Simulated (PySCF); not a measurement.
Gas-phase reaction: 2 AlCl₃.NH₃ + 3 Al + NH₂ ⇌ 2 AlH + 3 AlCl₂NH₂

Computed with PySCF and rigid-rotor harmonic-oscillator thermochemistry at 1 bar. † marks an energy on the PBE0/def2-TZVP geometry and frequencies. CCSD(T) freezes the core. Open shells (unrestricted): Al (multiplicity 2), NH₂ (multiplicity 2); the rest are closed-shell singlets. Spin-orbit splitting is ignored; it lowers the true energy and changes the entropy of Al. Adducts (AlCl₃.NH₃) have no counterpoise correction, and HF, PBE, BLYP, B3LYP and PBE0 lack dispersion. AlCl₂NH₂: computed as isolated molecules; such fragments, hydroxides, amides, oligomers or adducts are transient or little studied in the gas. CCSD(T) isn't extrapolated to the basis-set limit.

```
level               ΔH°(298 K), kJ
------------------  --------------
BLYP/def2-TZVP†         (withheld)
CCSD(T)/def2-SVP†       (withheld)
HF/def2-TZVP†                 -387
PBE/def2-TZVP†                -562
PBE0/def2-QZVP†               -544
ωB97M-V/def2-TZVP†      (withheld)
```

### Question
Some entries are withheld; supply them.

### Answer

- BLYP/def2-TZVP†, ΔH°(298 K), kJ: -584
- CCSD(T)/def2-SVP†, ΔH°(298 K), kJ: -507
- ωB97M-V/def2-TZVP†, ΔH°(298 K), kJ: -598
